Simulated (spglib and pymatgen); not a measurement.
Space group Imma (No. 74); a = 7.321 Å, b = 10.451 Å, c = 7.558 Å, α = 90.00°, β = 90.00°, γ = 90.00°

```csv
atom,site,symmetry,x,y,z
Na,4a,2/m..,0.0000,0.0000,0.0000
Na,4d,.2/m.,0.2500,0.2500,0.7500
Mg,4c,.2/m.,0.2500,0.2500,0.2500
V,4b,2/m..,0.0000,0.0000,0.5000
F,8h,m..,0.0000,0.0933,0.7305
F,16j,1,0.3006,0.1165,0.0657
F,4e,mm2,0.0000,0.2500,0.1597
```

List the strongest reflections for Mo Kα radiation (λ = 0.71073 Å).

Simulated powder pattern, Mo Kα, λ = 0.71073 Å (kinematic, ideal powder, no thermal factors, no anomalous dispersion; the 30 strongest lines at most, above 1 %, up to 2θ = 45°):

```json
[
 {"2θ (°)": "6.65", "d (Å)": "6.124", "I/Imax (%)": "12", "hkl": "(011)"},
 {"2θ (°)": "7.75", "d (Å)": "5.259", "I/Imax (%)": "46", "hkl": "(101)"},
 {"2θ (°)": "7.80", "d (Å)": "5.226", "I/Imax (%)": "9.7", "hkl": "(020)"},
 {"2θ (°)": "11.00", "d (Å)": "3.707", "I/Imax (%)": "35", "hkl": "(121)"},
 {"2θ (°)": "12.90", "d (Å)": "3.164", "I/Imax (%)": "6.8", "hkl": "(031)"},
 {"2θ (°)": "12.99", "d (Å)": "3.142", "I/Imax (%)": "7.7", "hkl": "(211)"},
 {"2θ (°)": "13.33", "d (Å)": "3.062", "I/Imax (%)": "96", "hkl": "(022)"},
 {"2θ (°)": "13.61", "d (Å)": "2.998", "I/Imax (%)": "76", "hkl": "(220)"},
 {"2θ (°)": "16.69", "d (Å)": "2.449", "I/Imax (%)": "18", "hkl": "(013)"},
 {"2θ (°)": "17.08", "d (Å)": "2.394", "I/Imax (%)": "35", "hkl": "(231)"},
 {"2θ (°)": "19.24", "d (Å)": "2.127", "I/Imax (%)": "13", "hkl": "(240)"},
 {"2θ (°)": "20.05", "d (Å)": "2.041", "I/Imax (%)": "17", "hkl": "(033)"},
 {"2θ (°)": "20.35", "d (Å)": "2.012", "I/Imax (%)": "11", "hkl": "(312)"},
 {"2θ (°)": "21.68", "d (Å)": "1.890", "I/Imax (%)": "16", "hkl": "(004)"},
 {"2θ (°)": "22.11", "d (Å)": "1.853", "I/Imax (%)": "100", "hkl": "(242)"},
 {"2θ (°)": "22.39", "d (Å)": "1.830", "I/Imax (%)": "30", "hkl": "(400)"},
 {"2θ (°)": "23.63", "d (Å)": "1.736", "I/Imax (%)": "10", "hkl": "(341)"},
 {"2θ (°)": "25.69", "d (Å)": "1.599", "I/Imax (%)": "41", "hkl": "(224)"},
 {"2θ (°)": "25.96", "d (Å)": "1.582", "I/Imax (%)": "20", "hkl": "(062)"},
 {"2θ (°)": "26.12", "d (Å)": "1.573", "I/Imax (%)": "7.6", "hkl": "(260)"},
 {"2θ (°)": "26.15", "d (Å)": "1.571", "I/Imax (%)": "26", "hkl": "(422)"},
 {"2θ (°)": "26.84", "d (Å)": "1.531", "I/Imax (%)": "7.7", "hkl": "(044)"},
 {"2θ (°)": "27.43", "d (Å)": "1.499", "I/Imax (%)": "7.2", "hkl": "(440)"},
 {"2θ (°)": "28.33", "d (Å)": "1.452", "I/Imax (%)": "7.1", "hkl": "(262)"},
 {"2θ (°)": "31.37", "d (Å)": "1.315", "I/Imax (%)": "9.3", "hkl": "(404)"},
 {"2θ (°)": "31.57", "d (Å)": "1.306", "I/Imax (%)": "9.1", "hkl": "(080)"},
 {"2θ (°)": "34.19", "d (Å)": "1.209", "I/Imax (%)": "7.7", "hkl": "(264)"},
 {"2θ (°)": "34.55", "d (Å)": "1.197", "I/Imax (%)": "16", "hkl": "(462)+(611)"},
 {"2θ (°)": "34.72", "d (Å)": "1.191", "I/Imax (%)": "7.8", "hkl": "(206)"},
 {"2θ (°)": "41.38", "d (Å)": "1.006", "I/Imax (%)": "6.5", "hkl": "(624)"}
]
```

The structure is the DFT-relaxed one (GGA, GGA+U or r2SCAN) of Materials Project entry mp-1210449. Worked out with spglib and pymatgen to 0.01 Å.
